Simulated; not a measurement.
C2H2O2, SMILES `O=C=CO` (charge 0, multiplicity 1).

Cartesian coordinates (Å):
SMILES: O=C=CO
```xyz
6

O      2.0844    -0.5627    -0.6257
C      1.0603    -0.1390    -0.2773
C     -0.0927     0.3598     0.1224
O     -1.0680    -0.4783     0.6552
H     -0.2272     1.4336     0.1326
H     -1.7568    -0.6134    -0.0073
```
Charge 0, spin multiplicity 1.

Frozen-core energies in 6-31g from the program at a geometry from B3LYP-D3(BJ)/def2-TZVP; the HF reference has <S^2> = 0.00 and the T1 diagnostic is 0.016.

```tsv
level	energy (Ha)	difference from CCSDT(Q) (mHa)
HF	-226.44480	448.57
MP2	-226.86653	26.84
CCSD	-226.87725	16.12
CCSD(T)	-226.89088	2.49
CCSDT	-226.89155	1.82
CCSDT(Q)	-226.89337	0.00
```
